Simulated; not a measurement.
Species: HNa, SMILES `[NaH]` (charge 0, multiplicity 1).

Problem. Give a relaxed geometry from PBE0-D3(BJ)/def2-TZVP.

Solution. the end point of this relaxation (outside a Z-matrix the atoms follow the SMILES, hydrogens last).
Cartesian coordinates (Å) in one orientation:
```xyz
2

Na     0.946     0.000     0.000
H     -0.946     0.000     0.000
```
